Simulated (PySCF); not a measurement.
Gas-phase reaction: Ge₃H₈ + GeH₄ = 2 Ge₂H₆

Method: PySCF energies plus ideal-gas RRHO corrections (1 bar). † marks an energy on the PBE0/def2-TZVP geometry and frequencies; other levels use their own. CCSD(T) freezes the core. All species are closed-shell singlets. Ge: all electrons, no relativistic terms. CCSD(T) isn't extrapolated to the basis-set limit.

CCSD(T)/def2-SVP† gives ΔH°(298 K) = 6 kJ.

Problem. What do BLYP/def2-TZVP†, HF/def2-TZVP†, PBE/def2-SVP give?

Solution. BLYP/def2-TZVP†: 2 kJ; HF/def2-TZVP†: 3 kJ; PBE/def2-SVP: 3 kJ. For scale, ΔH°(298 K) is 6 kJ at this level, 5 kJ at ωB97M-V/def2-TZVP†, and runs from 2 to 8 kJ over the 18 levels computed.
